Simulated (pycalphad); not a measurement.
# Effect of Mn content in Al-Mn-Mg-Cr

All values are pycalphad results on the COST 507 light-alloy database (1999) (1 atm), not direct measurements. The data set is of 1999 and partly superseded. Not assessed as a whole: an extrapolation from subsystems, which can miss ternary compounds. Amounts are mole fractions of atoms.

| alloy | liquidus (°C) | first solid | solidus (°C) | phases at 277 °C |
|---|---|---|---|---|
| Al-0.4889Mn-0.6822Mg-15.52Cr (wt.%) | 979 | AL4CR | 624 | AL13CR2 0.65, fcc 0.33, AL6MN 0.02 |
| Al-0.9755Mn-0.6805Mg-15.48Cr (wt.%) | 979 | AL4CR | 622 | AL13CR2 0.65, fcc 0.31, AL6MN 0.04 |
| Al-2.898Mn-0.6738Mg-15.33Cr (wt.%) | 978 | AL4CR | 610 | AL13CR2 0.65, fcc 0.24, AL6MN 0.11 |
| Al-3.845Mn-0.6705Mg-15.25Cr (wt.%) | 978 | AL4CR | 601 | AL13CR2 0.65, fcc 0.20, AL6MN 0.15 |

Database names, with the compositions (at.%) that they take in these runs: AL4CR: Al 80 Cr 20; AL13CR2: Al 87 Cr 13; AL6MN: Al 86 Mn 14.
